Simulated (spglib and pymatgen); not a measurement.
Space group P4/mbm (No. 127); a = 7.257 Å, b = 7.257 Å, c = 3.665 Å, α = 90.00°, β = 90.00°, γ = 90.00°

| atom | site | symmetry | x | y | z |
|---|---|---|---|---|---|
| Er | 4h | m.2m | 0.1714 | 0.3286 | 0.5000 |
| Mg | 2a | 4/m.. | 0.0000 | 0.0000 | 0.0000 |
| Ni | 4g | m.2m | 0.3802 | 0.1198 | 0.0000 |

### Question
What layers does a cut along (001) meet, and what is the surface unit cell?

### Answer
Surface mesh 7.257 Å × 7.257 Å, angle 90.0°, area 52.66 Å². The stacking repeats (up to a lateral shift) every 3.665 Å. Layers (atoms within 0.1 Å grouped), per mesh:

```tsv
layer	height (Å)	atoms	gap to next (Å)
1	0.00	Mg2 Ni4	1.83
2	1.83	Er4	1.83
```

The structure is the DFT-relaxed one (GGA, GGA+U or r2SCAN) of Materials Project entry mp-1205516. Analysis: spglib and pymatgen, 0.01 Å.
